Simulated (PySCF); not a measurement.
Computed with PySCF 2.14.0 with PBE-D3(BJ)/def2-TZVP // PBE-D3(BJ)/def2-SVP. Isolated molecules, 0 K electronic values unless said otherwise. One relaxed conformer stands for a flexible species; it need not be the lowest. 

Reference species: [Zr(Cl)4] (neutral, multiplicity 1).

| Item | Result |
|---|---|
| coordination number | 4 |
| charge on the central atom (Mulliken) | 1.20 e |
| HOMO | -8.34 eV |
| mean distance from the central atom to its bonded neighbours | 2.334 Å |

After one change: the coordination number is nearly the same; the charge on the central atom (Mulliken) increases by 0.42 e; the HOMO rises by 1.57 eV; the mean distance from the central atom to its bonded neighbours drops by 0.395 Å.

Task: Which change was made? The new species is one of these.
(A) [Zr(Cl)2(OH)2]
(B) [Zr(OH)4]
(C) [Zr(Cl)3(OH)]
(D) [Zr(Cl)(OH)3]

Result: B, [Zr(OH)4]
